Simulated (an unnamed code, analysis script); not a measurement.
# CaMn2P2: E(q) by the generalised Bloch theorem

Spirals are solved in the crystal's own cell at each q. What do they say of the order in CaMn2P2?

Calculated with the unnamed code; PBE, PAW set soft_2.

In doubt: warnings of the run leave room for a lower electronic state (step 8), so energies may not be the lowest and differences between runs may mislead.

## 1. The starting structure

The structure is trigonal, space group P-3m1 (No. 164). The conventional cell has a = 3.795 Å, b = 3.795 Å, c = 6.782 Å, α = 90.00°, β = 90.00°, γ = 120.00°. Nearest to Ca lie 6 P at 2.91 Å. Nearest to Mn lie 4 P at 2.27 to 2.30 Å. Nearest to P lie 4 Mn at 2.27 to 2.30 Å and 3 Ca at 2.91 Å. Farther neighbours are not listed.

The cell comes from the Materials Project, a database of computed structures, and the real compound, where it exists, may take another one.

The cell of this run holds 5 atoms, 2 of them with a starting moment; values «a cell» refer to the cell of the run in question.

## 2. Collinear start 1: ferro ++

The order that a run ends on hangs on its start, so several orders are typed and the lowest is carried on. The program's own search can turn an unstable start over.

input.yaml

```yaml
crystal:
  lattice:
    - [3.7945547274, 0.0, 0.0]
    - [-1.8972773637, 3.28618079, 0.0]
    - [0.0, 0.0, 6.781744]
  atoms:
    - { symbol: Ca, position: [0.0, 0.0, 0.0] }
    - { symbol: Mn, position: [0.33333333, 0.66666667, 0.61665], spin: 3.5 }
    - { symbol: Mn, position: [0.66666667, 0.33333333, 0.38335], spin: 3.5 }
    - { symbol: P, position: [0.66666667, 0.33333333, 0.718005] }
    - { symbol: P, position: [0.33333333, 0.66666667, 0.281995] }
magnetization:
  spin_polarized: true
kpoints:
  mp_grid: { grid: [8, 8, 4] }
hamiltonian:
  xc: pbe
scf:
  occupations: { method: fermi_dirac, width: 0.05 }
  max_iter: 120
  convergence: { dr2_threshold: 1.0e-08 }
output:
  write_density: true
  write_potential: true
  elf: true
  volumetric_format: npy
```

Launch:

```sh
$ dft run input.yaml --threads 1 --pin off --max-ram 2048MiB --backend cpu --events-out ev --progress --plain --runs-dir out
```

Numbers of over 12 decimals in the logs are rounded to 6 here.

The log of the run:

```text
Engine: dft, aarch64-unknown-linux-gnu
Pseudopotentials: kind: paw
Pseudopotential: Ca, paw, valence charge 10, recommended cutoff 420 eV (normal), Ca.paw
Pseudopotential: Mn, paw, valence charge 15, recommended cutoff 420 eV (normal), Mn.paw
Pseudopotential: P, paw, valence charge 5, recommended cutoff 420 eV (normal), P.paw
Functional definition: PBE
  parameter kappa = 0.804
  parameter beta = 0.066725
  exchange = pbe_x(kappa = kappa, mu = beta*pi^2/3)
  correlation = pbe_c(beta = beta)
Crystal: 5 atoms, lattice volume = 84.566 Å³
Basis set: ecut = 420 eV, 1643 PW (Γ)
Bands: 35, of which v1, the nominal top of the filled ones, is band 25 counted from 1 (24 counted from 0)
Symmetry: 12 space group operations
Space group: P-3m1 (ITA 164), of the structure as read, at distance tolerance 4.4e-5 Å
Magnetic group: BNS 164.85 (UNI 1315), of the structure as read, at distance tolerance 4.4e-5 Å
k-points: 35 of 256
Non-local potential: Ca, projectors of the file, l = 0: 3, l = 1: 2, l = 2: 2
Non-local potential: Mn, projectors of the file, l = 0: 3, l = 1: 2, l = 2: 3, l = 3: 1
Non-local potential: P, projectors of the file, l = 0: 2, l = 1: 2, l = 2: 2
PAW form: soft (Blöchl's): semilocal exchange-correlation on the pseudo side does not see the compensation charge
PAW one-centre angular grid: Ca, 110 points (default); XC on 64 Gauss nodes
PAW one-centre angular grid: Mn, 590 points (default); XC on 64 Gauss nodes
PAW one-centre angular grid: P, 110 points (default); XC on 64 Gauss nodes
Initial density: superposition of atomic densities (chi_scale 0.1, normalization cell, long waves kept (reshape's long-wave potential 0.13 eV rms))
Starting moments: Σ|m| = 7 μB on 2 of 5 sites
Initial wavefunctions: pseudopotential atomic-orbital guess
Functional: x = pbe(κ = 0.804, μ = 0.219515), c = pbe(β = 0.066725)
SCF iter   1: F=—  HF=-11130.860135 eV  |F-HF|=—  |Δ(HF+E_count)|=         —  Δρ=1.05e-1 (↑1.05e-1 ↓4.94e-2)  dr2=1.06e1  dr2_m=4.07e0  M=3.816 μB ∫|m|=4.373 μB  β_m=0.30  ethr=3.10e-3  ⟨swp⟩=9.9  Hψ=13266  notcnv=0
Mixer restart at iter 1: flushing history
preconditioner: auto → Kerker (q_TF=auto, 2.500 Å⁻¹)  [metal: Δε(μ)=0.007 eV  Ē_g=6.355 eV  σ=0.050 eV  W_gap=0.04  n_scr=22 (ndim 8)  ℏωp=20.6 eV  f_vac=0.000  D(μ)=3.53/eV (n_scr^D=34)]
spin=Collinear: Kerker preconditioning applied to the charge; magnetization (m = ρ↑ − ρ↓) channel mixes plain (no charge-response kernel on spin).
SCF iter   2: F=—  HF=-11128.128263 eV  |F-HF|=—  |Δ(HF+E_count)|=    2.73e0  Δρ=4.15e-2 (↑4.00e-2 ↓4.15e-2)  dr2=2.24e0  dr2_m=1.10e0  M=4.212 μB ∫|m|=4.785 μB  β_m=0.41  ethr=3.10e-3  ⟨swp⟩=3.6  Hψ=4970  notcnv=0  defer=160
SCF iter   3: F=—  HF=-11128.685529 eV  |F-HF|=—  |Δ(HF+E_count)|=   5.57e-1  Δρ=2.67e-2 (↑1.83e-2 ↓2.67e-2)  dr2=4.71e-1  dr2_m=3.39e-1  M=4.137 μB ∫|m|=4.686 μB  β_m=0.62  ethr=3.10e-3  ⟨swp⟩=2.9  Hψ=3600  notcnv=0  defer=159
SCF iter   4: F=—  HF=-11129.431565 eV  |F-HF|=—  |Δ(HF+E_count)|=   7.46e-1  Δρ=7.92e-3 (↑4.23e-3 ↓7.92e-3)  dr2=2.76e-1  dr2_m=6.54e-3  M=3.938 μB ∫|m|=4.480 μB  β_m=0.81  ethr=9.42e-4  ⟨swp⟩=3.3  Hψ=4485  notcnv=0  defer=155
SCF iter   5: F=—  HF=-11129.378005 eV  |F-HF|=—  |Δ(HF+E_count)|=         —  Δρ=5.37e-3 (↑5.37e-3 ↓2.75e-3)  dr2=3.97e-2  dr2_m=1.68e-3  M=3.814 μB ∫|m|=4.334 μB  β_m=0.81  ethr=5.52e-4  ⟨swp⟩=3.1  Hψ=4180  notcnv=0  defer=167
Mixer restart at iter 5: flushing history
SCF iter   6: F=—  HF=-11129.402847 eV  |F-HF|=—  |Δ(HF+E_count)|=   2.48e-2  Δρ=4.72e-3 (↑4.72e-3 ↓1.06e-3)  dr2=1.36e-2  dr2_m=5.02e-3  M=3.903 μB ∫|m|=4.417 μB  β_m=0.66  ethr=7.95e-5  ⟨swp⟩=2.8  Hψ=4965  notcnv=0  defer=171
SCF iter   7: F=—  HF=-11129.394570 eV  |F-HF|=—  |Δ(HF+E_count)|=   8.28e-3  Δρ=1.28e-3 (↑9.82e-4 ↓1.28e-3)  dr2=4.28e-3  dr2_m=3.76e-5  M=3.866 μB ∫|m|=4.381 μB  β_m=0.81  ethr=2.72e-5  ⟨swp⟩=2.0  Hψ=4591  notcnv=0  defer=171
SCF iter   8: F=—  HF=-11129.396254 eV  |F-HF|=—  |Δ(HF+E_count)|=   1.68e-3  Δρ=5.85e-4 (↑5.85e-4 ↓3.56e-4)  dr2=2.32e-4  dr2_m=1.33e-4  M=3.890 μB ∫|m|=4.405 μB  β_m=0.90  ethr=8.55e-6  ⟨swp⟩=2.0  Hψ=3761  notcnv=0  defer=171
SCF iter   9: F=—  HF=-11129.396278 eV  |F-HF|=—  |Δ(HF+E_count)|=   2.39e-5  Δρ=4.64e-4 (↑4.64e-4 ↓1.04e-4)  dr2=1.88e-4  dr2_m=3.70e-5  M=3.894 μB ∫|m|=4.410 μB  β_m=0.95  ethr=4.63e-7  ⟨swp⟩=2.2  Hψ=3640  notcnv=0  defer=171
SCF iter  10: F=—  HF=-11129.396242 eV  |F-HF|=—  |Δ(HF+E_count)|=   3.58e-5  Δρ=7.66e-5 (↑7.66e-5 ↓3.43e-5)  dr2=1.20e-5  dr2_m=7.96e-7  M=3.892 μB ∫|m|=4.408 μB  β_m=0.98  ethr=3.76e-7  ⟨swp⟩=2.1  Hψ=3170  notcnv=0  defer=171
SCF iter  11: F=—  HF=-11129.396242 eV  |F-HF|=—  |Δ(HF+E_count)|=   2.84e-7  Δρ=3.29e-5 (↑3.29e-5 ↓1.10e-5)  dr2=2.12e-6  dr2_m=1.16e-7  M=3.891 μB ∫|m|=4.408 μB  β_m=0.99  ethr=2.39e-8  ⟨swp⟩=2.0  Hψ=3239  notcnv=0  defer=171
SCF iter  12: F=—  HF=-11129.396242 eV  |F-HF|=—  |Δ(HF+E_count)|=   2.21e-7  Δρ=8.58e-6 (↑8.58e-6 ↓3.36e-6)  dr2=1.95e-7  dr2_m=6.70e-9  M=3.892 μB ∫|m|=4.408 μB  β_m=0.99  ethr=4.23e-9  ⟨swp⟩=1.6  Hψ=2555  notcnv=0  defer=171
SCF iter  13: F=—  HF=-11129.396242 eV  |F-HF|=—  |Δ(HF+E_count)|=   1.69e-8  Δρ=2.76e-6 (↑2.76e-6 ↓1.31e-6)  dr2=1.80e-8  dr2_m=4.62e-10  M=3.892 μB ∫|m|=4.408 μB  β_m=1.00  ethr=3.91e-10  ⟨swp⟩=1.9  Hψ=2823  notcnv=0  defer=171
SCF iter  14: F=—  HF=-11129.396242 eV  |F-HF|=—  |Δ(HF+E_count)|=   1.69e-9  Δρ=3.90e-7 (↑3.90e-7 ↓2.41e-7)  dr2=1.37e-10  dr2_m=4.20e-11  M=3.892 μB ∫|m|=4.408 μB  β_m=1.00  ethr=3.60e-11  ⟨swp⟩=2.1  Hψ=3117  notcnv=0  defer=171
SCF iter  15: F=-11129.396242 eV  HF=-11129.396242 eV  |F-HF|=2.58e-10  |Δ(HF+E_count)|=  6.37e-11  Δρ=2.58e-7 (↑2.58e-7 ↓2.41e-7)  dr2=2.88e-10  dr2_m=3.45e-13  M=3.892 μB ∫|m|=4.408 μB  ethr=1.00e-12  ⟨swp⟩=9.1  Hψ=10754  notcnv=0
SCF 1 converged in 15 iterations: F = -11129.396242 eV  dr2 = 2.88e-10
  greatest PAW one-centre occupation: 1.000 electrons in one spin orbital (limit 2), on the Mn atom at site 2 (counted from 0), in its partial waves of l = 1
SCF converged after 15 iterations
Magnetization: 3.8917 μB (26.9459 up, 23.0541 down)
Absolute magnetization: 4.4103 μB (∫|ρ↑−ρ↓|, with the PAW one-centre terms)
Spin contamination: 0.1330 ħ² per cell (⟨S²⟩ above its minimum at these occupations)
Per-site moments (μB) at R_I (Å): [(-0.000955033, 1.199580), (1.869473, 0.936187122057), (1.869473, 0.936187), (-0.078118, 0.936187), (-0.078118, 0.936187122057)]
Free energy (F): -11129.396242 eV
Harris-Foulkes:  -11129.396242 eV  (|F-HF|=2.58e-10)
Internal energy: -11129.367834 eV  (E = F + TS)
E sigma→0 (E₀):  -11129.382038 eV
Entropy (-TS):   -0.028409 eV (-5.682 meV/atom)
Fermi energy:    11.058772 eV
--- Per-component energies (eV) ---
  E_band       = -646.663505
  E_kinetic    = 1038.702101
  E_local      = -6184.884500  (includes V_loc(G=0)·N_el)
  E_nonlocal   = 613.517823
  E_hartree    = 2576.639885
  E_xc         = -491.728771
  E_vxc        = -589.323524  (∫ρ·V_xc dr)
  E_paw        = -4597.578376  (= ΣΔE_a)
  E_vpaw       = -677.953663  (= ΣTr[D̂ρ^β])
  E_aug_tail   = -0.000020  (compensation charges beyond the density's cutoff)
  E_ewald      = -4084.035975
  E_smearing   = -0.028409  (= −TS)
  E_closure    = 0.000000  (closes the sum)
  Σ components = -11129.396242   (vs F -11129.396242, Δ=0.00e0)
--- Band table (eV; the first three rows and the last of 70) ---
  k-point 0 ↑: bands = [... 21 lower, 9.1336, 9.8199, 10.3078, 10.3078, 12.4659, 12.4659, 13.0837, 13.4692, ... 6 higher]
  k-point 1 ↑: bands = [... 21 lower, 9.1787, 9.8163, 10.2652, 10.2652, 12.0738, 12.5152, 12.5152, 13.4843, ... 6 higher]
  k-point 2 ↑: bands = [... 21 lower, 9.2262, 9.8180, 10.2213, 10.2213, 11.5686, 12.5876, 12.5876, 13.2146, ... 6 higher]
  k-point 34 ↓: bands = [... 21 lower, 10.3052, 10.5942, 10.7538, 11.4145, 11.9550, 12.0672, 12.6379, 12.9353, ... 6 higher]
```

It took 22 s on 1 thread of Arm Neoverse V1, shared host; peak memory 0.45 GiB.

In the SCF lines HF is the Harris–Foulkes energy and dr2 the Hartree energy of the density residual, in eV; the loop may stop once dr2 is under the threshold and the program's other checks hold. Hψ counts applications of the Hamiltonian.

It ends ferromagnetic, with 1.87 μB on the largest site.

## 3. Collinear start 2: antiferro +-

A self-consistent run from these starting moments shows which magnetic state they lead to.

input.yaml, the sections that differ from step 2:

```yaml
crystal:
  lattice:
    - [3.7945547274, 0.0, 0.0]
    - [-1.8972773637, 3.28618079, 0.0]
    - [0.0, 0.0, 6.781744]
  atoms:
    - { symbol: Ca, position: [0.0, 0.0, 0.0] }
    - { symbol: Mn, position: [0.33333333, 0.66666667, 0.61665], spin: 3.5 }
    - { symbol: Mn, position: [0.66666667, 0.33333333, 0.38335], spin: -3.5 }
    - { symbol: P, position: [0.66666667, 0.33333333, 0.718005] }
    - { symbol: P, position: [0.33333333, 0.66666667, 0.281995] }
# magnetization, kpoints, hamiltonian, scf: as in step 2
# output: removed
```

The log of the run:

```text
[...]
Crystal: 5 atoms, lattice volume = 84.566 Å³
Basis set: ecut = 420 eV, 1643 PW (Γ)
Bands: 35, of which v1, the nominal top of the filled ones, is band 25 counted from 1 (24 counted from 0)
Symmetry: 6 space group operations
[...]
k-points: 35 of 256 (time reversal used)
[...]
Starting moments: Σ|m| = 7 μB on 2 of 5 sites
[...]
Per-site moments (μB) at R_I (Å): [(1.8369295874803185e-7, 1.199580), (2.364209, 0.936187122057), (-2.364206, 0.936187), (-0.022649, 0.936187), (0.022649, 0.936187122057)]
Free energy (F): -11129.404823 eV
[...]
Internal energy: -11129.370195 eV  (E = F + TS)
E sigma→0 (E₀):  -11129.387509 eV
Entropy (-TS):   -0.034628 eV (-6.926 meV/atom)
Fermi energy:    11.158336 eV
[...]
[key lines of the parts left out:]
SCF converged after 16 iterations
Magnetization: 0.0000 μB (25.0000 up, 25.0000 down)
```

Run time: 33 s. Hardware: 1 thread; peak memory 0.43 GiB.

It ends antiferromagnetic, with 2.36 μB on the largest site.

## 4. Which start is lowest

```
 typed order  atoms        final state  energy (meV/atom)  largest moment (μB)
    ferro ++      5      ferromagnetic               1.72                 1.87
antiferro +-      5  antiferromagnetic               0.00                 2.36
```

The session goes on from the lowest state with moments found, typed antiferro +-.

Spin moment in the atom's sphere by atom:

```
atom  spin moment in the atom's sphere (μB)
 Ca1                                   0.00
 Mn2                                   2.36
 Mn3                                  -2.36
  P4                                  -0.02
  P5                                   0.02
```

Tables count atoms from 1; parts of the log count from 0.

## 5. Mesh refined

Levels at the Fermi energy are partly filled, so moments and energy differences can hang on the k-mesh, and the state is solved again on a denser one.

input.yaml, the sections that differ from step 3:

```yaml
crystal:
  lattice:
    - [3.7945547274, 0.0, 0.0]
    - [-1.8972773637, 3.28618079, 0.0]
    - [0.0, 0.0, 6.781744]
  atoms:
    - { symbol: Ca, position: [0.0, 0.0, 0.0] }
    - { symbol: Mn, position: [0.33333333, 0.66666667, 0.61665], spin: 2.36 }
    - { symbol: Mn, position: [0.66666667, 0.33333333, 0.38335], spin: -2.36 }
    - { symbol: P, position: [0.66666667, 0.33333333, 0.718005] }
    - { symbol: P, position: [0.33333333, 0.66666667, 0.281995] }
kpoints:
  mp_grid: { grid: [12, 12, 6] }
basis:
  ecutwfc: 420.0
checkpoint:
  read: start
  write: ck
  compress: false
  write_wavefunctions: false
  write_every: 100000
# magnetization, hamiltonian, scf: as in step 3
```

Launch:

```sh
$ dft run input.yaml --threads 4 --pin off --max-ram 8192MiB --backend cpu --events-out ev --progress --plain --runs-dir out
```

The log of the run:

```text
[...]
Per-site moments (μB) at R_I (Å): [(-2.3206636951509976e-7, 1.199580), (2.365179, 0.936187122057), (-2.365187, 0.936187), (-0.022692, 0.936187), (0.022692, 0.936187122057)]
Free energy (F): -11129.402606 eV
[...]
Internal energy: -11129.365728 eV  (E = F + TS)
E sigma→0 (E₀):  -11129.384167 eV
Entropy (-TS):   -0.036877 eV (-7.375 meV/atom)
Fermi energy:    11.153998 eV
[...]
[key lines of the parts left out:]
SCF converged after 8 iterations
Magnetization: -0.0000 μB (25.0000 up, 25.0000 down)
```

The job ended after 13 s (4 threads; peak memory 0.66 GiB).

Spin moment in the atom's sphere by atom:

```
atom  spin moment in the atom's sphere (μB)
 Ca1                                   0.00
 Mn2                                   2.37
 Mn3                                  -2.37
  P4                                  -0.02
  P5                                   0.02
```

The run ends antiferromagnetic, with a net moment of 0 μB a cell.

Each spiral starts from these moments, tilted 90° from the rotation axis z (a flat spiral); sizes are free, while the program holds flat spirals in their plane. Spin–orbit coupling is switched off, so the energy does not depend on how the axis lies in the crystal. The folder named start holds the saved collinear state, from which each run begins.

The runs on spinors take the mesh 12×12×8.

## 6. q = (0, 0, 0)

The reference is the same input at q = 0, so that basis and exchange-correlation form match those at other q. Every q is chosen so that q/2 is a mesh vector: every spiral then samples the k-points of q = 0, and much mesh noise cancels.

input.yaml

```yaml
crystal:
  lattice:
    - [3.7945547274, 0.0, 0.0]
    - [-1.8972773637, 3.28618079, 0.0]
    - [0.0, 0.0, 6.781744]
  atoms:
    - { symbol: Ca, position: [0.0, 0.0, 0.0] }
    - { symbol: Mn, position: [0.33333333, 0.66666667, 0.61665], spin: 2.37, spin_axis: [1.0, 0.0, 0.0] }
    - { symbol: Mn, position: [0.66666667, 0.33333333, 0.38335], spin: 2.37, spin_axis: [-1.0, 0.0, 0.0] }
    - { symbol: P, position: [0.66666667, 0.33333333, 0.718005] }
    - { symbol: P, position: [0.33333333, 0.66666667, 0.281995] }
kpoints:
  mp_grid: { grid: [12, 12, 8] }
hamiltonian:
  xc: pbe
scf:
  occupations: { method: fermi_dirac, width: 0.05 }
  max_iter: 120
  convergence: { dr2_threshold: 1.0e-08 }
basis:
  ecutwfc: 420.0
magnetization:
  noncollinear: true
  spin_spiral: { q: [0.0, 0.0, 0.0] }
checkpoint:
  read: start
```

Launch:

```sh
$ dft run input.yaml --threads 1 --pin off --max-ram 2048MiB --backend cpu --events-out ev --progress --plain --runs-dir out
```

The log of the run:

```text
Warning: checkpoint.read: spin treatment differs: saved collinear, current noncollinear; the saved charge density seeds this run and the saved magnetisation is carried along the axis that this deck's starting moments share; the saved density holds an absolute magnetisation of 5.6e0 μB; saved orbitals and DFT+U occupations are not carried; the saved PAW projector densities are carried along that axis
Warning: checkpoint.read: magnetization.spin_spiral differs: saved none, current q = [0, 0, 0]; the saved state is no spin spiral's: the SCF starts from none of its orbitals and from its density, each atom's moment turned about z as a whole to its place on this deck's spiral. A spiral's own state at q: [0, 0, 0] serves better
[...]
Crystal: 5 atoms, lattice volume = 84.566 Å³
Basis set: ecut = 420 eV, 1643 PW (Γ)
Bands: 60, of which v1, the nominal top of the filled ones, is band 50 counted from 1 (49 counted from 0)
Symmetry: 6 space group operations
k-points: 131 of 1152
Spin spiral: q = (0, 0, 0) of the reciprocal vectors; moments are told in the frame that turns with it, a site's in that at the site
[...]
SCF iter   1: F=—  HF=-11129.402635 eV  |F-HF|=—  |Δ(HF+E_count)|=         —  Δρ=3.20e-5  dr2=6.15e-7  dr2_m=1.70e-7  ethr=4.78e-6  |M|=1.04e-5 ∫|m|=5.61e0 μB  |m|>n=0.0e0 m-floor=0.0e0 τ_xc=5.1e-15 mc-row=0.0e0  β_m=0.30  ⟨swp⟩=3.0  Hψ=51678  notcnv=0
[...]
spin=Noncollinear: Kerker preconditioning applied to the charge; magnetization (m_x, m_y, m_z) channels mix plain (no charge-response kernel on spin).
SCF iter   2: F=—  HF=-11129.402635 eV  |F-HF|=—  |Δ(HF+E_count)|=   6.22e-8  Δρ=2.48e-5  dr2=1.40e-7  dr2_m=1.20e-7  ethr=1.23e-9  |M|=2.11e-5 ∫|m|=5.61e0 μB  |m|>n=0.0e0 m-floor=0.0e0 τ_xc=1.8e-8 mc-row=0.0e0  β_m=0.49  ⟨swp⟩=3.3  Hψ=17908  notcnv=0
[...]
SCF iter   6: F=-11129.402635 eV  HF=-11129.402635 eV  |F-HF|=1.46e-9  |Δ(HF+E_count)|=  1.02e-10  Δρ=4.18e-6  dr2=4.53e-9  dr2_m=3.39e-9  ethr=2.00e-11  |M|=1.22e-6 ∫|m|=5.61e0 μB  |m|>n=0.0e0 m-floor=0.0e0 τ_xc=5.7e-9 mc-row=0.0e0  ⟨swp⟩=2.0  Hψ=22761  notcnv=0
SCF 1 converged in 6 iterations: F = -11129.402635 eV  dr2 = 4.53e-9
[...]
SCF converged after 6 iterations
Magnetization: |M| = 0.0000 μB,  M = (+0.0000, +0.0000, +0.0000) μB
Absolute magnetization: 5.6124 μB (∫|m|, with the PAW one-centre terms)
  site 0: m = (-0.0000, +0.0000, +0.0000) μB, |m| = 0.0000 μB  (R = 1.20 Å)
  site 1: m = (+2.3656, +0.0000, +0.0000) μB, |m| = 2.3656 μB  (R = 0.94 Å)
  site 2: m = (-2.3656, +0.0000, +0.0000) μB, |m| = 2.3656 μB  (R = 0.94 Å)
  site 3: m = (-0.0227, -0.0000, +0.0000) μB, |m| = 0.0227 μB  (R = 0.94 Å)
  site 4: m = (+0.0227, -0.0000, +0.0000) μB, |m| = 0.0227 μB  (R = 0.94 Å)
Free energy (F): -11129.402635 eV
[...]
Internal energy: -11129.365810 eV  (E = F + TS)
E sigma→0 (E₀):  -11129.384223 eV
Entropy (-TS):   -0.036826 eV (-7.365 meV/atom)
Fermi energy:    11.154162 eV
[...]
```

Elapsed: 3.4 min, on 1 thread; peak memory 1.1 GiB.

The largest moment is 2.37 μB, against 2.37 μB in the collinear run.

## 7. q = (0, 0, 0.25)

Only q changes. The cell stays that of the crystal, since the generalised Bloch theorem carries the rotation from cell to cell.

Changes to input.yaml since step 6:

```diff
@@ -23,3 +23,3 @@
   noncollinear: true
-  spin_spiral: { q: [0.0, 0.0, 0.0] }
+  spin_spiral: { q: [0.0, 0.0, 0.25] }
 checkpoint:
```

The log of the run:

```text
[...]
Crystal: 5 atoms, lattice volume = 84.566 Å³
Basis set: ecut = 420 eV, 1643 PW (Γ)
Bands: 60, of which v1, the nominal top of the filled ones, is band 50 counted from 1 (49 counted from 0)
Symmetry: 6 space group operations
k-points: 131 of 1152
[...]
SCF iter  23: F=-11129.392945 eV  HF=-11129.392945 eV  |F-HF|=1.22e-10  |Δ(HF+E_count)|=   4.53e-9  Δρ=9.49e-7  dr2=1.50e-10  dr2_m=2.04e-10  ethr=2.00e-11  |M|=3.60e-1 ∫|m|=5.55e0 μB  |m|>n=0.0e0 m-floor=0.0e0 τ_xc=1.7e-2 mc-row=0.0e0  ⟨swp⟩=3.0  Hψ=21432  notcnv=0
at 2 of the mixer's solves, the last at iteration 15, it left a direction of its history that read negative out of its fit and stepped the other way along it
SCF 1 converged in 23 iterations: F = -11129.392945 eV  dr2 = 1.50e-10
[...]
SCF converged after 23 iterations
Magnetization: |M| = 0.3598 μB,  M = (+0.0000, -0.3598, +0.0000) μB
Absolute magnetization: 5.5521 μB (∫|m|, with the PAW one-centre terms)
  site 0: m = (-0.0000, +0.0048, +0.0000) μB, |m| = 0.0048 μB  (R = 1.20 Å)
  site 1: m = (+2.3331, -0.1644, +0.0000) μB, |m| = 2.3389 μB  (R = 0.94 Å)
  site 2: m = (-2.3331, -0.1644, +0.0000) μB, |m| = 2.3389 μB  (R = 0.94 Å)
  site 3: m = (-0.0244, +0.0024, +0.0000) μB, |m| = 0.0245 μB  (R = 0.94 Å)
  site 4: m = (+0.0244, +0.0024, +0.0000) μB, |m| = 0.0245 μB  (R = 0.94 Å)
Free energy (F): -11129.392945 eV
[...]
Internal energy: -11129.356644 eV  (E = F + TS)
E sigma→0 (E₀):  -11129.374795 eV
Entropy (-TS):   -0.036301 eV (-7.260 meV/atom)
Fermi energy:    11.143574 eV
[...]
```

The job ended after 12 min (1 thread; peak memory 1.2 GiB).

The energy of the cell lies 9.69 meV above that at q = 0, and the largest moment is 2.34 μB against 2.37 μB.

(Continued in part 2 of 2.)

[Logs and program files are shortened in this print: banners, set-up blocks, solver, clock and traceback lines can be left out without a mark of their own.]

[Logs are printed without paths, hosts, clocks, repeated set-up lines and the standing remarks that a program may print on its own settings, such as how far it seeks lower states.]

[Hosts, paths, dates, database ids (printed as entryN), source tags and the programs' standing remarks are cut or masked in the printed files.]
